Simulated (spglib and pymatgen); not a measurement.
Li4Mn3Cr3O12 structure problem

```yaml
crystal:
  lattice:
    - [0.00000, 4.46081, 8.49512]
    - [2.83561, 0.00000, 8.49512]
    - [2.83561, 4.46081, 0.00000]
  atoms:
    - { symbol: Li, position: [0.82930, 0.82930, 0.17070] }
    - { symbol: Li, position: [0.17070, 0.17070, 0.82930] }
    - { symbol: Li, position: [0.92035, 0.92035, 0.57965] }
    - { symbol: Li, position: [0.57965, 0.57965, 0.92035] }
    - { symbol: Mn, position: [0.00000, 0.00000, 0.00000] }
    - { symbol: Mn, position: [0.66445, 0.66445, 0.33555] }
    - { symbol: Mn, position: [0.33555, 0.33555, 0.66445] }
    - { symbol: Cr, position: [0.41435, 0.41435, 0.08565] }
    - { symbol: Cr, position: [0.08565, 0.08565, 0.41435] }
    - { symbol: Cr, position: [0.75000, 0.75000, 0.75000] }
    - { symbol: O, position: [0.78330, 0.21670, 0.78330] }
    - { symbol: O, position: [0.86970, 0.45620, 0.56650] }
    - { symbol: O, position: [0.56650, 0.10760, 0.86970] }
    - { symbol: O, position: [0.30180, 0.87300, 0.64740] }
    - { symbol: O, position: [0.64740, 0.17780, 0.30180] }
    - { symbol: O, position: [0.17780, 0.64740, 0.87300] }
    - { symbol: O, position: [0.87300, 0.30180, 0.17780] }
    - { symbol: O, position: [0.97300, 0.52700, 0.97300] }
    - { symbol: O, position: [0.45620, 0.86970, 0.10760] }
    - { symbol: O, position: [0.10760, 0.56650, 0.45620] }
    - { symbol: O, position: [0.21670, 0.78330, 0.21670] }
    - { symbol: O, position: [0.52700, 0.97300, 0.52700] }
```

Task: Convert this structure to an XYZ file.

Result: 
```xyz
22
Lattice="0.0000 4.4608 8.4951 2.8356 0.0000 8.4951 2.8356 4.4608 0.0000" Properties=species:S:1:pos:R:3 pbc="T T T"
Li     2.8356     4.4608    14.0900
Li     2.8356     4.4608     2.9002
Li     4.2534     6.6912    15.6370
Li     4.2534     6.6912     9.8484
Mn     0.0000     0.0000     0.0000
Mn     2.8356     4.4608    11.2892
Mn     2.8356     4.4608     5.7011
Cr     1.4178     2.2304     7.0399
Cr     1.4178     2.2304     1.4552
Cr     4.2534     6.6912    12.7427
O      2.8356     6.9883     8.4951
O      2.9000     6.4066    11.2637
O      2.7712     6.4066     5.7266
O      4.3113     4.2342     9.9801
O      1.3600     4.2342     7.0102
O      4.3113     4.6874     7.0102
O      1.3600     4.6874     9.9801
O      4.2534     8.6807    12.7427
O      2.7712     2.5150    11.2637
O      2.9000     2.5150     5.7266
O      2.8356     1.9333     8.4951
O      4.2534     4.7017    12.7427
```

Coordinates from mp-780881 of the Materials Project (computed, not measured). Worked out with spglib and pymatgen to 0.01 Å.
